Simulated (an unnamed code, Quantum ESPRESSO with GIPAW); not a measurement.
# From a shielding tensor to span, skew and asymmetry: 19F in NaMgF3

A GIPAW calculation (PBEsol, plane-wave PAW, Quantum ESPRESSO with GIPAW in a patched development version; no macroscopic shape term) gives this shielding tensor, in ppm and Cartesian axes, for one F site of NaMgF3 (atom 3; bound to Mg2Na4; site symmetry 4/mmm):

```
    383.31        0.00        0.00
      0.00      341.46        0.00
      0.00        0.00      341.46
```

The cell is the Pm-3m form of a database entry, static and at 0 K.

Shifts follow from reference lines fitted to measured solids with this functional and these files. 19F: δ = (90.6 − σ) / 1.258, zero at CFCl3, fitted to 14 measured values, from BaF2, BaLiF3, CdF2, InF3, K3YF6, KF, LiF, MgF2 and NaF and others, with a scatter of 7.1 ppm r.m.s. (CaF2, LaF3 and ScF3 fall off this line, as semilocal functionals put their cations' empty d or f shells too low, and are left out), on σ without the shape term. Kinds of site that fitted badly were split off after the misses were seen, so the scatter is that of the points kept.

**Task.** Find the isotropic shielding, the principal values, span and skew, and the reduced anisotropy and asymmetry, and turn them into shifts.

1. The isotropic value is a third of the trace: (383.31 + 341.46 + 341.46) / 3 = 355.4 ppm.

2. Line positions depend to first order on the symmetric part alone, (σ + σᵀ)/2, which here differs from the tensor by rounding at most. Less the isotropic value it is

```
     27.90        0.00        0.00
      0.00      -13.95        0.00
      0.00        0.00      -13.95
```

3. For this traceless matrix D, let p = tr(D²)/6 = 194.6 and q = det(D)/2 = 2715. With φ = arccos(q / p^(3/2)) / 3 = 0.00°, the eigenvalues are 2√p cos(φ + 120°·m): 27.9, -14.0 and -14.0. So σ11 = 341.5, σ22 = 341.5 and σ33 = 383.3 ppm.

4. Span Ω = σ33 − σ11 = 41.9 ppm. Skew κ = 3(σ_iso − σ22)/Ω = 1.00.

5. In the Haeberlen order, zz is the value farthest from σ_iso (383.3), yy the nearest (341.5). The reduced anisotropy is σ_zz − σ_iso = 27.9 ppm and η = (σ_yy − σ_xx)/(σ_zz − σ_iso) = 0.00. η = 0 and κ = ±1 follow from the axis through the site.

6. On the shift scale δ = (90.6 − σ) / 1.258: δ_iso = -210.6 ppm, δ11 = -199.5, δ22 = -199.5, δ33 = -232.8 ppm. From the shielding alone, a static powder pattern of a rigid site has its edges at δ11 and δ33 and its peak at δ22; dipolar couplings among these abundant spins would blur it. The line's scatter, 7.1 ppm, is the least error to expect on δ_iso. The slope was fitted to isotropic values, so its use on principal values is an assumption.

Measured cost of this study's runs, whether or not they are used above (NaMgF3, 5 atoms), on shared hosts:

| program | run | level | k-mesh | cutoff | hardware | runs | wall time |
| --- | --- | --- | --- | --- | --- | --- | --- |
| unnamed code | SCF and fields at the nuclei | PBEsol | 4×4×4 | 420 eV | 4 threads of Arm Neoverse V2 | 1 | 0.41 s |

Each time is that of one step. Some steps read the files of earlier runs, which need not all be listed here.

[Banner, clock, file and message-heading lines were taken out of the pw.x and gipaw.x logs.]

[Logs are printed without paths, hosts, clocks, repeated set-up lines and the standing remarks that a program may print on its own settings, such as how far it seeks lower states.]

[Hosts, paths, dates, database ids (printed as entryN), source tags and the programs' standing remarks are cut or masked in the printed files.]

[This study's Quantum ESPRESSO runs used a patched development version (8.0dev).]
